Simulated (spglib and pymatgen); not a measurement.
Total pair distribution g(r) of the ideal crystal, all pairs weighted alike, broadened by a Gaussian of σ = 0.08 Å:

```
r (Å) | g(r)
      2.1 |  0.00
      2.2 |  0.01
      2.3 | ## 0.29
      2.4 | ############### 1.81
      2.5 | ################### 2.35
      2.6 | ##### 0.64
      2.7 |  0.04
      2.8 | # 0.18
      2.9 | ############## 1.70
      3.0 | ############################## 3.62
      3.1 | ######################### 3.04
      3.2 | ########################## 3.17
      3.3 | ########### 1.34
      3.4 | ### 0.32
      3.5 | # 0.15
      3.6 | # 0.06
      3.7 | ### 0.35
      3.8 | ###### 0.71
      3.9 | ### 0.33
      4.0 | # 0.16
      4.1 | ###### 0.75
      4.2 | ###################### 2.64
      4.3 | #################### 2.44
      4.4 | ######## 0.92
      4.5 | ###### 0.78
      4.6 | ## 0.28
      4.7 | # 0.18
      4.8 | ##### 0.59
      4.9 | ####### 0.81
      5.0 | ### 0.42
      5.1 | ##### 0.64
      5.2 | ############# 1.57
      5.3 | ############## 1.66
      5.4 | ######### 1.06
      5.5 | ##### 0.63
      5.6 | ######### 1.07
      5.7 | ################ 1.94
      5.8 | ######### 1.09
      5.9 | ####### 0.81
      6.0 | ########## 1.19
```

Which structure gives this pair distribution?
A) EuAsPt, I4₁md (No. 109), a = b = 4.2316 Å, c = 14.9464 Å, α = β = γ = 90.00°
B) ErGaPt, Pnma (No. 62), a = 6.8398 Å, b = 4.3868 Å, c = 7.5805 Å, α = β = γ = 90.00°
C) ErAlPt, Pnma (No. 62), a = 6.8312 Å, b = 4.3706 Å, c = 7.6834 Å, α = β = γ = 90.00°
D) ErAsPt, P6₃/mmc (No. 194), a = b = 4.2447 Å, c = 15.1412 Å, α = β = 90.00°, γ = 120.00°

D, ErAsPt, P6₃/mmc (No. 194), a = b = 4.2447 Å, c = 15.1412 Å, α = β = 90.00°, γ = 120.00°

Other candidates: EuAsPt, DFT-relaxed, Materials Project mp-20732; ErAlPt, DFT-relaxed, Materials Project mp-1102457; ErGaPt, DFT-relaxed, Materials Project mp-1102669.

The structure is the DFT-relaxed one (GGA, GGA+U or r2SCAN) of Materials Project entry mp-1102478. Analysis: spglib and pymatgen, 0.01 Å.
